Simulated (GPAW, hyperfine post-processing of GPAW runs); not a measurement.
# Reading the 7Li spectrum of Li3Fe2CoO6

Calculated values: DFT, revPBE+U, plane-wave PAW, GPAW setups, collinear spin, scalar-relativistic (GPAW), contact and point-dipole shifts scaled to 320 K with Θ = 0 K (a pure Curie law); spin-only moments, above the ordering temperature.

```cif
data_structure
_symmetry_space_group_name_H-M 'P 1'
_symmetry_Int_Tables_number 1
_cell_length_a 5.0754
_cell_length_b 5.0754
_cell_length_c 5.1456
_cell_angle_alpha 99.413
_cell_angle_beta 99.413
_cell_angle_gamma 120.012
_cell_volume 108.46
loop_
_atom_site_label
_atom_site_type_symbol
_atom_site_fract_x
_atom_site_fract_y
_atom_site_fract_z
_atom_site_occupancy
Co1 Co 0.50000 0.50000 0.50000 1
Fe2 Fe 0.83295 0.16705 0.50000 1
Fe3 Fe 0.16705 0.83295 0.50000 1
O4 O 0.89671 0.57533 0.72664 1
O5 O 0.25311 0.25311 0.72447 1
O6 O 0.57533 0.89671 0.72664 1
O7 O 0.10329 0.42467 0.27336 1
O8 O 0.42467 0.10329 0.27336 1
O9 O 0.74689 0.74689 0.27553 1
Li10 Li 0.65960 0.34040 0.00000 1
Li11 Li 0.00000 0.00000 0.00000 1
Li12 Li 0.34040 0.65960 0.00000 1
```

7Li MAS at 7.05 T (116.7 MHz), 62.5 kHz, 320 K; contact and dipolar shift alone, no orbital or quadrupolar part; lines under 1.5 % of the strongest are left out. NMR lines, with heights relative to the strongest:

```tsv
position (ppm)	intensity
-1545.4	2.2
-1009.7	6.8
-988.1	2.5
-474.0	16
-452.4	10
61.8	22
83.3	45
597.5	28
619.0	100
1133.2	26
1154.7	67
1668.9	25
1690.5	43
2204.6	19
2226.2	19
2740.4	9.4
2761.9	39
3276.1	17
3297.6	32
3811.8	16
3833.3	32
4347.5	12
4369.1	16
4883.2	5.5
4904.8	6.6
5419.0	2.1
5440.5	2.0
```

**Question.** Which lines are isotropic ones rather than spinning sidebands, and which Li atoms give them?

Sidebands are spaced by 536 ppm (the spinning rate over the resonance of 116.7 MHz). An isotropic line need not be the tallest: it is the area-weighted centre of its own family of sidebands, and the one that stays put when the rate is changed. Isotropic shifts: 1690 ppm for atom 10 and the 1 atom equivalent to it (8 Fe through links of 87 to 92° (8) and 172° (4)), reduced anisotropy 3127 ppm; 1669 ppm for atom 11 (8 Fe through links of 88 to 90° (8) and 173° (4)), reduced anisotropy 3478 ppm. The families' total areas stand as 2:1, which settles the match.

Wall times in the study that this comes from, which may hold more runs than are used here (GPAW, SCF, Li3Fe2CoO6, 12 atoms, k-mesh 5×5×4), all on 4 MPI ranks of Arm Neoverse V1, shared host:

| level | cutoff | runs | wall time |
| --- | --- | --- | --- |
| revPBE+U, spin-polarised | 500 eV | 4 | 1.7 to 3.4 min each |
| revPBE, spin-polarised | 500 eV | 1 | 3.4 min |
| LDA+U, spin-polarised | 500 eV | 1 | 1.9 min |
| revPBE+U, spin-polarised | 650 eV | 1 | 3 min |

[Logs are printed without paths, hosts, clocks, repeated set-up lines and the standing remarks that a program may print on its own settings, such as how far it seeks lower states.]

[Hosts, paths, dates, database ids (printed as entryN), source tags and the programs' standing remarks are cut or masked in the printed files.]
